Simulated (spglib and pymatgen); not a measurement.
```cif
data_N24Sr8Tc8
_chemical_formula_sum 'Sr8 Tc8 N24'
_space_group_name_H-M_alt 'C2/c'
_space_group_IT_number 15
_space_group_name_Hall '-C 2yc'
_cell_length_a 10.84544
_cell_length_b 10.43545
_cell_length_c 6.08821
_cell_angle_alpha 90.000
_cell_angle_beta 105.365
_cell_angle_gamma 90.000
loop_
_space_group_symop_operation_xyz
  'x, y, z'
  '-x, -y, -z'
  '-x, y, -z+1/2'
  'x, -y, z+1/2'
  'x+1/2, y+1/2, z'
  '-x+1/2, -y+1/2, -z'
  '-x+1/2, y+1/2, -z+1/2'
  'x+1/2, -y+1/2, z+1/2'
loop_
_atom_site_label
_atom_site_type_symbol
_atom_site_symmetry_multiplicity
_atom_site_Wyckoff_symbol
_atom_site_fract_x
_atom_site_fract_y
_atom_site_fract_z
_atom_site_occupancy
Sr1 Sr 4 e 0.00000 0.67227 0.25000 1
Sr2 Sr 4 e 0.00000 0.09286 0.25000 1
Tc1 Tc 8 f 0.21158 0.41261 0.25604 1
N1 N 8 f 0.15441 0.52337 0.00494 1
N2 N 8 f 0.12396 0.10988 0.66776 1
N3 N 8 f 0.13801 0.27057 0.16696 1
```

Problem. List the strongest reflections for Cu Kα radiation (λ = 1.54184 Å).

Solution. Simulated powder pattern, Cu Kα, λ = 1.54184 Å (kinematic, ideal powder, no thermal factors, no anomalous dispersion; the 30 strongest lines at most, above 1 %, up to 2θ = 90°):

| 2θ (°) | I/Imax (%) | hkl |
|---|---|---|
| 16.99 | 9.3 | (020) |
| 24.10 | 12 | (220) |
| 25.99 | 100 | (-2 2 1) |
| 26.97 | 23 | (310) |
| 27.43 | 11 | (-3 1 1) |
| 29.93 | 15 | (-1 3 1) |
| 30.45 | 46 | (002) |
| 30.92 | 59 | (221) |
| 34.30 | 11 | (400) |
| 34.31 | 5.2 | (311) |
| 34.38 | 8.5 | (040) |
| 35.43 | 5.4 | (-3 1 2) |
| 37.73 | 11 | (041) |
| 39.63 | 12 | (-4 0 2) |
| 43.37 | 4.8 | (241) |
| 46.58 | 11 | (042) |
| 48.39 | 20 | (-2 2 3) |
| 49.35 | 4.9 | (440) |
| 49.69 | 13 | (-5 3 1) |
| 51.00 | 7.4 | (350) |
| 52.32 | 4.9 | (-1 3 3) |
| 52.69 | 5.7 | (402) |
| 56.43 | 7.3 | (-3 5 2) |
| 57.03 | 11 | (531) |
| 57.25 | 8.7 | (223) |
| 61.74 | 5.9 | (-5 3 3) |
| 62.03 | 6.9 | (062)+(621) |
| 63.37 | 5.4 | (004) |
| 64.55 | 5.5 | (352) |
| 78.78 | 5.4 | (750) |

Coordinates from mp-989627 of the Materials Project (computed, not measured). By spglib and pymatgen, symprec 0.01 Å.
